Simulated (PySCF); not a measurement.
Gas-phase reaction: GaH3.NH3 + GaHCl2 + GaH ⇌ GaCl2NH2 + 2 GaH3

Computed with PySCF (xtb for GFN2) and rigid-rotor harmonic-oscillator thermochemistry at 1 bar. † marks an energy on the PBE0/def2-TZVP geometry and frequencies; other levels use their own. All species are closed-shell singlets. Ga: all electrons, no relativistic terms. Adducts (GaH3.NH3) have no counterpoise correction, and HF, PBE, BLYP, B3LYP and PBE0 lack dispersion. GaH3.NH3, GaHCl2, GaH, GaCl2NH2, GaH3: computed as isolated molecules; such fragments, hydroxides, amides, oligomers or adducts are transient or little studied in the gas. Warning, point group unlike the PBE0 one: GaCl2NH2 (GFN2-xTB).

ωB97M-V/def2-TZVP† gives ΔH°(298 K) = -15 kJ.

Problem. What do GFN2-xTB, PBE0/def2-SVP†, BLYP/def2-TZVP† give?

Solution. GFN2-xTB: 72 kJ; PBE0/def2-SVP†: -8 kJ; BLYP/def2-TZVP†: 2 kJ. For scale, ΔH°(298 K) is -15 kJ at this level, -30 kJ at ωB97X-V/def2-TZVP†, and runs from -41 to 72 kJ over the 20 levels computed.
